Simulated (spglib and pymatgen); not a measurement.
# ErGa3Os structure problem

```
ErGa3Os
1.0
    6.35239     0.00000     0.00000
    0.00000     6.35239     0.00000
    0.00000     0.00000     6.35239
Er Ga Os
3 9 3
Direct
  0.50000   0.00000   0.00000
  0.00000   0.50000   0.00000
  0.00000   0.00000   0.50000
  0.28940   0.28940   0.28940
  0.71060   0.71060   0.71060
  0.71060   0.28940   0.28940
  0.28940   0.71060   0.71060
  0.71060   0.71060   0.28940
  0.28940   0.28940   0.71060
  0.28940   0.71060   0.28940
  0.71060   0.28940   0.71060
  0.00000   0.00000   0.00000
  0.00000   0.50000   0.50000
  0.50000   0.00000   0.50000
  0.50000   0.50000   0.00000
```

Problem. Give the reciprocal lattice vectors (with 2π) and the volume of the Brillouin zone.

Solution. rows in 1/Å:
```
0.9891  0.0000  0.0000
0.0000  0.9891  0.0000
0.0000  0.0000  0.9891
```

Zone volume 0.9677 Å⁻³.

Problem. How many irreducible k-points remain of a Γ-centred 4×4×4 mesh, with time reversal?

Solution. 10 of 64.

Problem. Give a standard band path and its points in this reciprocal basis.

Solution. Several could match; the one computed here: the path of Hinuma et al. (seekpath, lattice type cP2): Γ–X, X–M, M–Γ, Γ–R, R–X, R–M.

```tsv
point	k1	k2	k3
Γ	0.0000	0.0000	0.0000
X	0.0000	0.5000	0.0000
M	0.5000	0.5000	0.0000
R	0.5000	0.5000	0.5000
```

Structure: Materials Project mp-1213036, relaxed with DFT. Analysis: spglib and pymatgen, 0.01 Å.
